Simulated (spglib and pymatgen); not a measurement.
Consider the following.

```
YbAsO4
1.0
   -3.61088     3.61088     3.21217
    3.61088    -3.61088     3.21217
    3.61088     3.61088    -3.21217
Yb As O
2 2 8
Direct
  0.25000   0.75000   0.50000
  0.50000   0.50000   0.00000
  0.00000   0.00000   0.00000
  0.75000   0.25000   0.50000
  0.58123   0.26566   0.68443
  0.01566   0.83123   0.18443
  0.58123   0.89680   0.31557
  0.64680   0.83123   0.81557
  0.16877   0.35320   0.18443
  0.73434   0.41877   0.31557
  0.16877   0.98434   0.81557
  0.10320   0.41877   0.68443
```

### Question
Reduce this cell to its standard setting and name the space group.

### Answer
Tetragonal, point group 4/mmm, Pearson symbol tI24; the primitive cell holds 12 atoms. Sites, in one of the equivalent choices of origin:

Space group I4₁/amd, origin choice 1 (No. 141); a = b = 7.222 Å, c = 6.424 Å, α = β = γ = 90.00°

```csv
atom,site,symmetry,x,y,z
Yb,4b,-4m2,0.0000,0.0000,0.5000
As,4a,-4m2,0.0000,0.0000,0.0000
O,16h,.m.,0.1844,0.0000,0.1688
```

The structure is the DFT-relaxed one (GGA, GGA+U or r2SCAN) of Materials Project entry mp-12387. Analysis: spglib and pymatgen, 0.01 Å.
